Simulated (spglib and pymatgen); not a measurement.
Sr2NbGaO6 structure problem

```cif
data_Ga4Nb4O24Sr8
_chemical_formula_sum 'Sr8 Nb4 Ga4 O24'
_space_group_name_H-M_alt 'Fm-3m'
_space_group_IT_number 225
_space_group_name_Hall '-F 4 2 3'
_cell_length_a 8.00041
_cell_length_b 8.00041
_cell_length_c 8.00041
_cell_angle_alpha 90.000
_cell_angle_beta 90.000
_cell_angle_gamma 90.000
loop_
_atom_site_label
_atom_site_type_symbol
_atom_site_symmetry_multiplicity
_atom_site_Wyckoff_symbol
_atom_site_fract_x
_atom_site_fract_y
_atom_site_fract_z
_atom_site_occupancy
Sr1 Sr 8 c 0.25000 0.25000 0.25000 1
Nb1 Nb 4 a 0.00000 0.00000 0.00000 1
Ga1 Ga 4 b 0.50000 0.50000 0.50000 1
O1 O 24 e 0.00000 0.00000 0.25078 1
```

Question: Treat the ions as point charges Sr +2, Nb +5, Ga +3, O -2: what are the Madelung potentials and the lattice sum per formula unit?

Answer: Ewald energy -362.32 eV per Sr2NbGaO6 (-34958 kJ/mol). Potentials: Sr (8c) -19.39 V, Nb (4a) -50.64 V, Ga (4b) -38.47 V, O (24e) 23.20 V (zero of potential: the cell average). This is the point-charge term alone, without repulsion, polarisation or covalency.

Structure: Materials Project mp-1218739, relaxed with DFT. Worked out with spglib and pymatgen to 0.01 Å.
